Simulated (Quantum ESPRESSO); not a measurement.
Quantum ESPRESSO run on ZrB₂ (P6mm, 3 atoms in the cell): relaxation of the atoms.

Level of theory: PBE, PSlibrary ultrasoft (PBE) pseudopotentials (plane waves; Quantum ESPRESSO).

This input was run:

```fortran
&control
 calculation = 'relax',
 prefix = 'ZrB2',
 outdir = './tmp/',
 pseudo_dir = './',
 forc_conv_thr = 3.9e-04,
/
&system
 ibrav = 0,
 nat = 3,
 ntyp = 2,
 ecutwfc = 55,
 ecutrho = 385,
 occupations = 'smearing',
 smearing = 'fermi-dirac',
 degauss = 0.0073499,
/
&electrons
 conv_thr = 1.0d-10,
 mixing_beta = 0.3,
/
&ions
/
ATOMIC_SPECIES
Zr    91.2240  Zr.pbe-spn-rrkjus_psl.1.0.0.UPF
B     10.8100  B.pbe-n-rrkjus_psl.1.0.0.UPF
ATOMIC_POSITIONS crystal
Zr    0.0000000000    0.0000000000    0.0422820000
B     0.3333333333    0.6666666667    0.5000000000
B     0.6666666667    0.3333333333    0.5000000000
K_POINTS automatic
7 7 6  0 0 0
CELL_PARAMETERS angstrom
   1.5929249906    -2.7590270163     0.0000000000
   1.5929249906     2.7590270163     0.0000000000
   0.0000000000     0.0000000000     3.5476500000
```

The program printed (abridged):

```
     Self-consistent Calculation

     iteration #  1     ecut=    55.00 Ry     beta= 0.30

     total energy              =    -112.21396806 Ry
     estimated scf accuracy    <       0.26257207 Ry

     iteration #  2     ecut=    55.00 Ry     beta= 0.30

     total energy              =    -112.23584358 Ry
     estimated scf accuracy    <       0.02311938 Ry

     iteration #  3     ecut=    55.00 Ry     beta= 0.30

     total energy              =    -112.24209609 Ry
     estimated scf accuracy    <       0.00391134 Ry

   [... 7 blocks of this kind left out ...]

     iteration # 11     ecut=    55.00 Ry     beta= 0.30

     total energy              =    -112.24327323 Ry
     estimated scf accuracy    <          1.0E-10 Ry

     iteration # 12     ecut=    55.00 Ry     beta= 0.30
     End of self-consistent calculation

     the Fermi energy is    15.4888 ev

!    total energy              =    -112.24327323 Ry
     estimated scf accuracy    <          8.5E-11 Ry
     smearing contrib. (-TS)   =      -0.00091458 Ry
     internal energy E=F+TS    =    -112.24235866 Ry

     convergence has been achieved in  12 iterations

     Forces acting on atoms (cartesian axes, Ry/au):

     atom    1 type  1   force =     0.00000000    0.00000000   -0.08047658
     atom    2 type  2   force =     0.00000000   -0.00000000    0.04023829
     atom    3 type  2   force =     0.00000000    0.00000000    0.04023829

     Total force =     0.098563     Total SCF correction =     0.000020

     BFGS Geometry Optimization
     Energy error            =      9.7E-03 Ry
     Gradient error          =      8.0E-02 Ry/Bohr

   [... lines left out ...]
     the Fermi energy is    15.4636 ev
!    total energy              =    -112.25448537 Ry
     Total force =     0.000001     Total SCF correction =     0.000003
     bfgs converged in   5 scf cycles and   4 bfgs steps
   [... lines left out ...]

     End of BFGS Geometry Optimization

     Final energy             =    -112.2544853661 Ry

     File ./tmp/ZrB2.bfgs deleted, as requested
Begin final coordinates

ATOMIC_POSITIONS (crystal)
Zr               0.0000000000        0.0000000000        0.0141018293
B                0.3333333333        0.6666666667        0.5140900853
B                0.6666666667        0.3333333333        0.5140900853
End final coordinates

   JOB DONE.
```

The run converged.  The full log also holds: “SCF correction compared to forces is large: reduce conv_thr to get better values”.

Summary of the result:
```
Item                                         Result
------------------------------------  -------------
Free energy E − TS                    -1527.3001 eV
Fermi level (on the code's own zero)       15.46 eV
Relaxation steps                                  4
```

The starting cell has typed, rounded lattice constants, without a prior relaxation at this level. Its lattice was rescaled by up to half a per cent. For this run, on top of that: one atom moved by 0.15 angstrom. The relaxation keeps the symmetry of its start, so its end need not be a minimum.

Cost on one core of a shared machine: roughly 50 s.
